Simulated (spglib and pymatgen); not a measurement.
Simulated powder pattern, Fe Kα, λ = 1.93735 Å (kinematic, ideal powder, no thermal factors, no anomalous dispersion; the 14 strongest lines at most, above 1 %, up to 2θ = 90°):

```csv
2θ (°),I/Imax (%)
19.36,54
30.09,18
39.31,38
40.64,15
41.22,11
45.39,100
57.82,13
58.83,27
62.54,11
73.06,28
75.53,27
84.54,4.7
87.98,9.7
89.51,4.2
```

### Question
To which candidate does the pattern belong?
A. Ba(BIr)2, I4/mmm (No. 139), a = b = 3.9448 Å, c = 11.5211 Å, α = β = γ = 90.00°
B. Ba3IrN3, P6₃/m (No. 176), a = b = 8.1794 Å, c = 5.6274 Å, α = β = 90.00°, γ = 120.00°
C. LaB2Ir3, P6/mmm (No. 191), a = b = 5.6298 Å, c = 3.0395 Å, α = β = 90.00°, γ = 120.00°
D. NdB2Ir3, P6/mmm (No. 191), a = b = 5.6557 Å, c = 2.9674 Å, α = β = 90.00°, γ = 120.00°

### Answer
A, Ba(BIr)2, I4/mmm (No. 139), a = b = 3.9448 Å, c = 11.5211 Å, α = β = γ = 90.00°

Other candidates: LaB2Ir3, DFT-relaxed, Materials Project mp-10112; Ba3IrN3, DFT-relaxed, Materials Project mp-1029626; NdB2Ir3, DFT-relaxed, Materials Project mp-1025068.

Structure: Materials Project mp-12073, relaxed with DFT. (spglib and pymatgen; tolerance 0.01 Å.)
